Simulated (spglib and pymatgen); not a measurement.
Space group P-1 (No. 2); a = 6.635 Å, b = 7.316 Å, c = 8.987 Å, α = 91.26°, β = 107.60°, γ = 112.10°

| atom | site | symmetry | x | y | z |
|---|---|---|---|---|---|
| Rb | 2i | 1 | 0.2632 | 0.9429 | 0.1811 |
| Mn | 2i | 1 | 0.0003 | 0.6653 | 0.6682 |
| H | 2i | 1 | 0.4120 | 0.2962 | 0.5214 |
| H | 2i | 1 | 0.2231 | 0.1783 | 0.5970 |
| H | 2i | 1 | 0.6211 | 0.4486 | 0.1886 |
| H | 2i | 1 | 0.7537 | 0.4762 | 0.0651 |
| Cl | 2i | 1 | 0.2463 | 0.7025 | 0.4900 |
| Cl | 2i | 1 | 0.2194 | 0.0264 | 0.8026 |
| Cl | 2i | 1 | 0.2503 | 0.4208 | 0.1569 |
| O | 2i | 1 | 0.2455 | 0.2426 | 0.5039 |
| O | 2i | 1 | 0.7511 | 0.4318 | 0.1680 |

Task: Generate every atomic position in the conventional cell.

Result: 22 atoms, in fractional coordinates:

| atom | x | y | z |
|---|---|---|---|
| Rb | 0.2632 | 0.9429 | 0.1811 |
| Rb | 0.7368 | 0.0571 | 0.8189 |
| Mn | 0.0003 | 0.6653 | 0.6682 |
| Mn | 0.9997 | 0.3347 | 0.3318 |
| H | 0.4120 | 0.2962 | 0.5214 |
| H | 0.5880 | 0.7038 | 0.4786 |
| H | 0.2231 | 0.1783 | 0.5970 |
| H | 0.7769 | 0.8217 | 0.4030 |
| H | 0.3789 | 0.5514 | 0.8114 |
| H | 0.6211 | 0.4486 | 0.1886 |
| H | 0.2463 | 0.5238 | 0.9349 |
| H | 0.7537 | 0.4762 | 0.0651 |
| Cl | 0.2463 | 0.7025 | 0.4900 |
| Cl | 0.7537 | 0.2975 | 0.5100 |
| Cl | 0.2194 | 0.0264 | 0.8026 |
| Cl | 0.7806 | 0.9736 | 0.1974 |
| Cl | 0.2503 | 0.4208 | 0.1569 |
| Cl | 0.7497 | 0.5792 | 0.8431 |
| O | 0.2455 | 0.2426 | 0.5039 |
| O | 0.7545 | 0.7574 | 0.4961 |
| O | 0.2489 | 0.5682 | 0.8320 |
| O | 0.7511 | 0.4318 | 0.1680 |

Structure: Materials Project mp-23928, relaxed with DFT. (spglib and pymatgen; tolerance 0.01 Å.)
